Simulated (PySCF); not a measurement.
Gas-phase reaction: B + N + 2 H2 ⇌ H2BNH2

Method: PySCF energies (xtb for GFN2) plus ideal-gas RRHO corrections (1 bar). † marks an energy on the PBE0/def2-TZVP geometry and frequencies; other levels use their own. Open shells (unrestricted): B (multiplicity 2), N (multiplicity 4); the rest are closed-shell singlets. GFN2 has no spin-polarisation term. Spin-orbit splitting is ignored; it lowers the true energy and changes the entropy of B. B3LYP is the form with VWN-RPA correlation. H2BNH2: computed as isolated molecules; such fragments, hydroxides, amides, oligomers or adducts are transient or little studied in the gas.

B3LYP/def2-TZVP† gives ΔH°(298 K) = -1138 kJ.

Task: What do PBE/def2-SVP, GFN2-xTB, PBE0/def2-SVP† give?

Result: PBE/def2-SVP: -1221 kJ; GFN2-xTB: -1755 kJ; PBE0/def2-SVP†: -1190 kJ. For scale, ΔH°(298 K) is -1138 kJ at this level, -1150 kJ at ωB97M-V/def2-TZVP†, and runs from -1755 to -800 kJ over the 20 levels computed.
